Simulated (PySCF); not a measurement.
Gas-phase reaction: 2 ZnCl2 + C4H10 (isobutane) → 2 ZnCH3 + 2 CH2Cl2

Method: PySCF energies plus ideal-gas RRHO corrections (1 bar). † marks an energy on the PBE0/def2-TZVP geometry and frequencies; other levels use their own. MP2 freezes the core. 6-31G* has spherical d functions here. Open shells (unrestricted): ZnCH3 (multiplicity 2); the rest are closed-shell singlets. B3LYP is the form with VWN-RPA correlation. Zn: all electrons, no relativistic terms. ZnCH3: computed as isolated molecules; such fragments, hydroxides, amides, oligomers or adducts are transient or little studied in the gas. MP2 isn't extrapolated to the basis-set limit; its ΔH°(298 K) is 953.0 kJ in def2-SVP and 898.1 kJ in def2-TZVPP. The harmonic model lacks anharmonicity and excited electronic states, which grow with temperature; levels with a mode under 35 cm⁻¹ are left out. Internal rotation in C4H10 (isobutane) is treated as a harmonic vibration of one conformer, which makes the entropy rough. Soft modes under 120 cm⁻¹ make the harmonic entropy rough for ZnCl2.

```csv
level,"ΔE electronic, kJ","ΔH°(298 K), kJ","ΔS°(298 K), J/K","ΔG°(600 K), kJ"
B3LYP/6-31G*,901,879,194,763
B3LYP/def2-TZVP†,869,846,203,725
HF/6-31G*,947,924,194,809
MP2/def2-TZVPP†,921,898,203,777
PBE/def2-TZVP†,844,821,203,700
PBE0/def2-TZVP,891,868,203,748
r2SCAN/def2-TZVP†,902,879,203,758
LDA/def2-TZVP†,901,878,203,758
ωB97M-V/def2-TZVP†,918,896,203,775
ωB97X-V/def2-TZVP†,938,916,203,795
```
ΔH° is lowest at PBE/def2-TZVP† and highest at HF/6-31G*. No reference value is set beside these.
